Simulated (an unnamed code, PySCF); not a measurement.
Pulling on the Si1–H4 bond in H2I2Si (SMILES I[SiH2]I) (multiplicity 1 held, fragments rigid). Energies count from the point at 1.473 Å.
Geometry at that point (charge 0, multiplicity 1):
```csv
atom,x (Å),y (Å),z (Å)
Si,-0.0122,-1.1781,0.0394
I,2.0298,0.1732,0.0177
I,-2.0258,0.2136,-0.0307
H,-0.0349,-1.9618,1.2861
H,-0.0066,-2.0437,-1.1520
```

Restricted levels (R-, RO-) in cc, def2 and unpolarised 6-31G sets keep to the state of the molecule at rest. U- levels take the lowest unrestricted solution at each point, which mixes spins at long bonds. Active spaces are followed from a long bond inwards. Levels need not reach the same state.

Correlated levels freeze the cores. Filled d and f shells under p-block atoms count as core. Rows in 3-21G carry no dispersion term and start afresh at each structure; the Pople sets are all-electron and without relativity.

The values were computed with the unnamed code (Gaussian basis) for Hartree–Fock, density functionals and correlated methods; PySCF for 3-21G rows. Values without a source in brackets are computed. In def2 rows elements past Kr take small-core potentials, without spin–orbit coupling.

```csv
level,energy at R = 4.713 Å (eV)
R-HF/3-21G,7.413
R-HF/def2-TZVPP,7.329
U-HF/def2-TZVPP,3.162
U-PBE/def2-TZVPP,3.640
R-B3LYP/def2-TZVPP,[?]
R-MP2/def2-TZVPP,[?]
"CASSCF(2,2)/def2-TZVPP",3.593
"FIC-MRCISD on CASSCF(2,2)/def2-TZVPP",3.906
"FIC-MRCISD+Q on CASSCF(2,2)/def2-TZVPP",3.946
```

Problem. Some entries are withheld; supply them.

Solution. 
- R-B3LYP/def2-TZVPP, energy at R = 4.713 Å (eV): 5.315
- R-MP2/def2-TZVPP, energy at R = 4.713 Å (eV): 5.122

Doubts at one or more of the structures used: a restricted determinant that unrestricted orbitals would lower (R-HF/3-21G, R-HF/def2-TZVPP, R-B3LYP/def2-TZVPP, R-MP2/def2-TZVPP); a spin-contaminated determinant (U-HF/def2-TZVPP, U-PBE/def2-TZVPP).

The unnamed code is a program for electronic structure.
